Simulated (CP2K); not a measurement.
```yaml
crystal:
  lattice:
    - [3.90946, 0.00000, 0.00000]
    - [1.95473, 3.38570, 0.00000]
    - [1.95473, 1.12857, 3.19206]
  atoms:
    - { symbol: Zn, position: [0.00512, 0.00512, 0.00512] }
    - { symbol: Se, position: [0.25000, 0.25000, 0.25000] }
```

Level of theory: LDA (Pade form), GAPW, pob-TZVP-rev2 basis, all electrons, non-relativistic run with CP2K.

The set-up and first iterations of a CP2K log for ZnSe (R3m, 2 atoms in the cell):

```
 GLOBAL| Method name                                                        CP2K
 GLOBAL| Project name                                                       calc
 GLOBAL| Run type                                                   ENERGY_FORCE

 CELL| Volume [angstrom^3]:                                            42.250942
 CELL| Vector a [angstrom]:       3.909     0.000     0.000   |a| =     3.909463
 CELL| Vector b [angstrom]:       1.955     3.386     0.000   |b| =     3.909464
 CELL| Vector c [angstrom]:       1.955     1.129     3.192   |c| =     3.909463
 CELL| Angle (b,c), alpha [degree]:                                    59.999993
 CELL| Angle (a,c), beta  [degree]:                                    59.999993
 CELL| Angle (a,b), gamma [degree]:                                    59.999999
 CELL| Numerically orthorhombic:                                              NO
   [... lines left out ...]
 BRILLOUIN| K-point symmetry accuracy                               0.100000E-05
 BRILLOUIN| K-Point point group symmetrization                               OFF
 BRILLOUIN| Wavefunction type                                            COMPLEX
 BRILLOUIN| List of Kpoints [2 Pi/Bohr]                                       14
 BRILLOUIN| Number           Weight            X              Y              Z
 BRILLOUIN|     1           0.07407       -0.33333       -0.33333       -0.33333
 BRILLOUIN|     2           0.07407       -0.33333       -0.33333        0.00000
 BRILLOUIN|     3           0.07407       -0.33333       -0.33333        0.33333
   [... 11 lines left out ...]
 *******************************************************************************

 Extrapolation method: initial_guess

 Re-scaling the density matrix to get the right number of electrons
                  # Electrons              Trace(P)               Scaling factor
                           64                64.000                        1.000

 Number of electrons:                                                         64
 Number of occupied orbitals:                                                 32
 Number of molecular orbitals:                                                43

 Number of orbital functions:                                                 81
 Number of independent orbital functions:                                     81
 SCF WAVEFUNCTION OPTIMIZATION

  Step     Update method      Time    Convergence         Total energy    Change
     1 NoMix/Diag. 0.30E+00      -     3.44377862     -4175.0595577548 -4.18E+03
     2 Broy./Diag. 0.30E+00      -     0.08513568     -4175.9202670654 -8.61E-01
     3 Broy./Diag. 0.30E+00      -     0.01941078     -4175.2016121259  7.19E-01
     4 Broy./Diag. 0.30E+00      -     0.04983728     -4174.8202499108  3.81E-01
     5 Broy./Diag. 0.30E+00      -     0.04309383     -4174.8840920425 -6.38E-02
     6 Broy./Diag. 0.30E+00      -     0.02735961     -4174.5971831259  2.87E-01
```

**Question.** Will this run converge, and how will it end?

**Answer.** The run ended unconverged after 100 iterations. It gives no final result for the task that was set. The log goes on:

```
   [... 90 lines left out ...]
    97 Broy./Diag. 0.30E+00      -     6.24110462     -4110.4460002384 -3.14E+01
    98 Broy./Diag. 0.30E+00      -     6.24069901     -4079.0667819515  3.14E+01
    99 Broy./Diag. 0.30E+00      -     6.24069483     -4110.4453963464 -3.14E+01
   100 Broy./Diag. 0.30E+00      -     6.24028942     -4079.0648286486  3.14E+01
  Leaving inner SCF loop after reaching   100 steps.

  Overlap energy of the core charge distribution:               0.00000000018278
  Self energy of the core charge distribution:              -1386.13636899086009
  Core Hamiltonian energy:                                  -2862.03784282885590
  Hartree energy:                                             236.24693536267318
  Exchange-correlation energy:                                -27.47500411567164

  GAPW| Exc from hard and soft atomic rho1:                  -119.76348448997224
  GAPW| local Eh = 1 center integrals:                         80.10101000738214
  Electronic entropic energy:                                  -0.00010397678972
  Fermi energy:                                                 0.34658572440524

  Total energy:                                             -4079.06482864857526
  Total energy (extrapolated to T->0):                      -4079.06477666018054

   [... lines left out ...]
 * /| |                                                                        *
 * / \                                                            qs_scf.F:702 *
 *******************************************************************************

 ===== Routine Calling Stack =====

            4 scf_env_do_scf
            3 qs_energies
            2 qs_forces
            1 CP2K
Abort(1) on node 0 (rank 0 in comm 0): application called MPI_Abort(MPI_COMM_WORLD, 1) - process 0
```

The starting cell has typed, rounded lattice constants, without a prior relaxation at this level. Its lattice was rescaled by up to half a per cent. One atom was moved a little off its site on purpose. For this run, on top of that: lattice scaled by 0.98. Values carry the incompleteness of an atom-centred basis.

The run was DFT LDA (Pade form), GAPW, pob-TZVP-rev2 basis, all electrons, non-relativistic. Main settings of its input:

```
key                                    value
----------------------  --------------------
CUTOFF                                400 Ry
REL_CUTOFF                             50 Ry
SMEAR/METHOD                     FERMI_DIRAC
ELECTRONIC_TEMPERATURE              116.05 K
KPOINTS/SCHEME          MONKHORST-PACK 3 3 3
XC_FUNCTIONAL                           PADE
Zn/BASIS_SET                   pob-TZVP-rev2
Zn/POTENTIAL                             ALL
Se/BASIS_SET                   pob-TZVP-rev2
Se/POTENTIAL                             ALL
METHOD                                  GAPW
EPS_DEFAULT                            1e-10
```
